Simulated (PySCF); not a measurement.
Gas-phase reaction: 3 SiF₂ + H₂ → 2 SiHF + SiF₄

Computed with PySCF and rigid-rotor harmonic-oscillator thermochemistry at 1 bar. † marks an energy on the PBE0/def2-TZVP geometry and frequencies; other levels use their own. MP2 and CCSD(T) freeze the core. All species are closed-shell singlets. SiHF: computed as isolated molecules; such fragments, hydroxides, amides, oligomers or adducts are transient or little studied in the gas. MP2 isn't extrapolated to the basis-set limit. CCSD(T) isn't extrapolated to the basis-set limit.

CCSD(T)/def2-TZVPP† gives ΔH°(298 K) = -37 kJ.

### Question
What do HF/def2-TZVP†, PBE0/def2-TZVP, MP2/def2-SVP† give?

### Answer
HF/def2-TZVP†: -79 kJ; PBE0/def2-TZVP: -31 kJ; MP2/def2-SVP†: -35 kJ. For scale, ΔH°(298 K) is -37 kJ at this level, -7 kJ at ωB97M-V/def2-TZVP†, and runs from -115 to 23 kJ over the 20 levels computed.
